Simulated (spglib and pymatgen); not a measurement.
**CoPd3 in Pm-3m**

Space group Pm-3m (No. 221); a = 3.850 Å, b = 3.850 Å, c = 3.850 Å, α = 90.00°, β = 90.00°, γ = 90.00°

```json
[
 {"atom": "Co", "site": "1a", "symmetry": "m-3m", "x": "0.0000", "y": "0.0000", "z": "0.0000"},
 {"atom": "Pd", "site": "3c", "symmetry": "4/mm.m", "x": "0.0000", "y": "0.5000", "z": "0.5000"}
]
```

Problem. How many optical modes are there at Γ, of which symmetry, and which show in IR and Raman spectra?

Solution. Point group m-3m, 4 atoms in the primitive cell, 12 modes. Γ = 3T1u + T2u. Acoustic: T1u. IR active: 2T1u. Raman active: none. Silent: T2u. (Labels as in phonopy's character tables, standard setting.)

Problem. Which tensor components does the point group allow?

Solution. 
```
Property                                                                                Value
------------------------  -------------------------------------------------------------------
Point group                                                                              m-3m
Centre of inversion                                                                       yes
Chiral (Sohncke) group                                                                     no
Spontaneous polarisation                                                            forbidden
Dielectric tensor                                       1 independent; non-zero ε11, ε22, ε33
Piezoelectric tensor                                                                 all zero
Elastic tensor            3 independent; non-zero C11, C12, C13, C22, C23, C33, C44, C55, C66
```

(Cartesian frame: a along x, b in the xy plane; Voigt indices.)

The structure is the DFT-relaxed one (GGA, GGA+U or r2SCAN) of Materials Project entry mp-1183687. Analysis: spglib and pymatgen, 0.01 Å.
